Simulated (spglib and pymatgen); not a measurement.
# HfNiP in Pnma

```cif
data_Hf4Ni4P4
_chemical_formula_sum 'Hf4 Ni4 P4'
_space_group_name_H-M_alt 'Pnma'
_space_group_IT_number 62
_space_group_name_Hall '-P 2ac 2n'
_cell_length_a 6.27456
_cell_length_b 3.67860
_cell_length_c 7.09088
_cell_angle_alpha 90.000
_cell_angle_beta 90.000
_cell_angle_gamma 90.000
loop_
_atom_site_label
_atom_site_type_symbol
_atom_site_symmetry_multiplicity
_atom_site_Wyckoff_symbol
_atom_site_fract_x
_atom_site_fract_y
_atom_site_fract_z
_atom_site_occupancy
Hf1 Hf 4 c 0.01856 0.25000 0.18336 1
Ni1 Ni 4 c 0.15614 0.25000 0.56843 1
P1 P 4 c 0.22117 0.75000 0.38898 1
```

Problem. Do the factor-group analysis of the Γ-point phonons.

Solution. Point group mmm, 12 atoms in the primitive cell, 36 modes. Γ = 6Ag + 3B1g + 6B2g + 3B3g + 3Au + 6B1u + 3B2u + 6B3u. Acoustic: B1u + B2u + B3u. IR active: 5B1u + 2B2u + 5B3u. Raman active: 6Ag + 3B1g + 6B2g + 3B3g. Silent: 3Au. (Labels as in phonopy's character tables, standard setting.)

Coordinates from mp-1102032 of the Materials Project (computed, not measured). By spglib and pymatgen, symprec 0.01 Å.
